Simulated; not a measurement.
## MnTlF3: electronic free energy of the static lattice less the lowest against volume, fitted and tested on a withheld row

System: MnTlF3, 2 Mn, 2 Tl and 6 F in the cell, space group Cm. From the study “MnTlF3: exchange against strain, a fit and a prediction”.

Method: PBEsol with U = 4 eV on Mn d; plane-wave spin-polarised DFT, collinear, PAW, exchange couplings from one run's states; PAW set soft_1. Settings shared by all rows: cutoff 420 eV, 3×6×6 k-mesh, Fermi-Dirac occupations, smearing width 0.05 eV, search for lower states off, 3×6×6 mesh for the sums, bands up to c98, PAW set soft 1, starting moments 4.2 -4.2 0 0 0 0 0 0 0 0 μB.

Each row is one run; the cell is scaled evenly and the fractional positions agree within 0.0002.

Results; the value marked ? is withheld (times on 4 threads of AMD EPYC 9R14 (Zen 4), shared host):

| volume (Å³/atom) | electronic free energy of the static lattice less the lowest (meV/atom) | time |
| --- | --- | --- |
| 13.441 | 61.35 | 2.8 min |
| 14.299 | ? | 2.6 min |
| 14.741 | 4.14 | 2.6 min |
| 15.192 | 0.00 | 3.2 min |
| 15.653 | 2.03 | 2.9 min |
| 16.122 | 9.60 | 3.5 min |
| 17.089 | 38.94 | 3 min |

**Question.** Choose a law, fit it, and give the withheld electronic free energy of the static lattice less the lowest (volume = 14.299 Å³/atom).

**Law.** Energy against volume follows the Birch–Murnaghan form, which is a polynomial in the Eulerian strain: third order, a cubic in t = (V/15.192)^(−2/3) − 1. In symbols, E = c0 + c1 t + c2 t² + c3 t³, with electronic free energy of the static lattice less the lowest in meV/atom.

**Fit.** Least squares on 6 rows gives c0 = -0.0020059, c1 = 46.9331, c2 = 7681.48 and c3 = 2886.81.

| volume (Å³/atom) | t | computed | fit | computed − fit |
| --- | --- | --- | --- | --- |
| 13.441 | 0.085065 | 61.35 | 61.350 | 0.000 |
| 14.741 | 0.020294 | 4.14 | 4.138 | 0.002 |
| 15.192 | 0 | 0.00 | -0.002 | 0.002 |
| 15.653 | -0.019732 | 2.03 | 2.040 | -0.010 |
| 16.122 | -0.038836 | 9.60 | 9.592 | 0.008 |
| 17.089 | -0.075446 | 38.94 | 38.941 | -0.001 |

The slope vanishes at t = -0.00306, so the minimum lies at V = 15.192 × (1 + t)^(−3/2) = 15.26 Å³/atom. There B = V d²E/dV² = (4/9)(1 + t)² (d²E/dt²) / V = 71 GPa.

Shape and fractional positions are held, so this modulus can lie above that of a cell free to relax.

**Prediction.** At volume = 14.299 Å³/atom, t = 0.041213, so the law predicts 15.181 meV/atom. The computed value is 15.19 meV/atom, 0.009 above the prediction. The row lies between fitted rows, so this is an interpolation. The miss is 1.6 times the rms residual of the fit, 0.006.

[Hosts, paths, dates, database ids (printed as entryN), source tags and the programs' standing remarks are cut or masked in the printed files.]

[Where a cell is said to come from a database of computed structures, the database is the Materials Project.]
